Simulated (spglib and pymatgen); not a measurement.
Simulated powder pattern, Cu Kα1, λ = 1.54056 Å (kinematic, ideal powder, no thermal factors, no anomalous dispersion; the 14 strongest lines at most, above 1 %, up to 2θ = 90°):

| 2θ (°) | I/Imax (%) |
|---|---|
| 20.94 | 100 |
| 34.54 | 28 |
| 35.53 | 19 |
| 36.59 | 38 |
| 38.78 | 6.2 |
| 40.40 | 12 |
| 43.35 | 6.1 |
| 52.79 | 32 |
| 55.22 | 13 |
| 61.58 | 8.1 |
| 61.83 | 15 |
| 65.81 | 6.1 |
| 67.37 | 6.8 |
| 68.11 | 9.0 |

Pick the candidate that matches the pattern.
A) CrO2, Pnma (No. 62), a = 9.2795 Å, b = 3.0094 Å, c = 4.7644 Å, α = β = γ = 90.00°
B) CrGe, P2₁3 (No. 198), a = b = c = 4.7675 Å, α = β = γ = 90.00°
C) SiO2, I-43m (No. 217), a = b = c = 8.9170 Å, α = β = γ = 90.00°
D) NbO2, I4₁/a, origin choice 1 (No. 88), a = b = 9.7758 Å, c = 6.0404 Å, α = β = γ = 90.00°

A, CrO2, Pnma (No. 62), a = 9.2795 Å, b = 3.0094 Å, c = 4.7644 Å, α = β = γ = 90.00°

Other candidates: NbO2, DFT-relaxed, Materials Project mp-557057; CrGe, DFT-relaxed, Materials Project mp-20861; SiO2, DFT-relaxed, Materials Project mp-1188220.

Coordinates from mp-1181747 of the Materials Project (computed, not measured). By spglib and pymatgen, symprec 0.01 Å.
